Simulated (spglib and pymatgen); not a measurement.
```cif
data_P3Ru3Sc3
_chemical_formula_sum 'Sc3 P3 Ru3'
_space_group_name_H-M_alt 'P-62m'
_space_group_IT_number 189
_space_group_name_Hall 'P -6 -2'
_cell_length_a 6.54354
_cell_length_b 6.54354
_cell_length_c 3.62777
_cell_angle_alpha 90.000
_cell_angle_beta 90.000
_cell_angle_gamma 120.000
loop_
_atom_site_label
_atom_site_type_symbol
_atom_site_symmetry_multiplicity
_atom_site_Wyckoff_symbol
_atom_site_fract_x
_atom_site_fract_y
_atom_site_fract_z
_atom_site_occupancy
Sc1 Sc 3 g 0.41054 0.41054 0.50000 1
P1 P 2 c 0.33333 0.66667 0.00000 1
P2 P 1 b 0.00000 0.00000 0.50000 1
Ru1 Ru 3 f 0.00000 0.24344 0.00000 1
```

Question: What layers does a cut along (001) meet, and what is the surface unit cell?

Answer: Surface mesh 6.544 Å × 6.544 Å, angle 120.0°, area 37.08 Å². The stacking repeats (up to a lateral shift) every 3.628 Å. Layers (atoms within 0.1 Å grouped), per mesh:

```tsv
layer	height (Å)	atoms	gap to next (Å)
1	0.00	P2 Ru3	1.81
2	1.81	P Sc3	1.81
```

Coordinates from mp-16305 of the Materials Project (computed, not measured). Analysis: spglib and pymatgen, 0.01 Å.
